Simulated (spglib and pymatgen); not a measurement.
A powder of Eu₂Si₄IrPd₃ is tetragonal.

Simulated powder pattern, Cu Kα, λ = 1.54184 Å (kinematic, ideal powder, no thermal factors, no anomalous dispersion; the 18 strongest lines at most, above 1 %, up to 2θ = 90°):

```csv
2θ (°),I/Imax (%)
8.70,5.2
17.45,9.3
22.84,22
33.95,24
34.90,100
35.33,18
42.91,36
46.99,6.5
49.15,6.4
49.80,8.5
55.81,11
56.75,18
62.30,12
63.13,17
67.80,6.7
73.44,22
73.69,8.1
74.72,3.4
```

Index the lines and give the lattice centring and cell parameters.

Centring P, a = b = 4.2155 Å, c = 10.1630 Å, α = β = γ = 90.00°. Lines: 8.70° (001), 17.45° (002), 22.84° (101), 33.95° (103), 34.90° (112), 35.33° (004), 42.91° (200), 46.99° (114), 49.15° (211), 49.80° (105), 55.81° (213), 56.75° (204), 62.30° (220), 63.13° (116), 67.80° (215), 73.44° (312), 73.69° (224), 74.72° (008). The structure behind the pattern has space group P-4m2 (No. 115); the lines alone need not fix it.

The structure is the DFT-relaxed one (GGA, GGA+U or r2SCAN) of Materials Project entry mp-1225244. Worked out with spglib and pymatgen to 0.01 Å.
